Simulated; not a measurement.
## BaZrS$_{3}$ in Pm-3m

Space group Pm-3m (No. 221); a = b = c = 4.977 Å, α = β = γ = 90.00°

```
atom  site  symmetry       x       y       z
----  ----  --------  ------  ------  ------
Ba      1a      m-3m  0.0000  0.0000  0.0000
Zr      1b      m-3m  0.5000  0.5000  0.5000
S       3c    4/mm.m  0.0000  0.5000  0.5000
```

Generate every atomic position in the conventional cell.

5 atoms, in fractional coordinates:

| atom | x | y | z |
|---|---|---|---|
| Ba | 0.0000 | 0.0000 | 0.0000 |
| Zr | 0.5000 | 0.5000 | 0.5000 |
| S | 0.0000 | 0.5000 | 0.5000 |
| S | 0.5000 | 0.0000 | 0.5000 |
| S | 0.5000 | 0.5000 | 0.0000 |

The structure was relaxed: PBEsol, not spin-polarised, no dispersion term. The cell is a decorated prototype, which may or may not be a known phase. By spglib and pymatgen, symprec 0.01 Å.
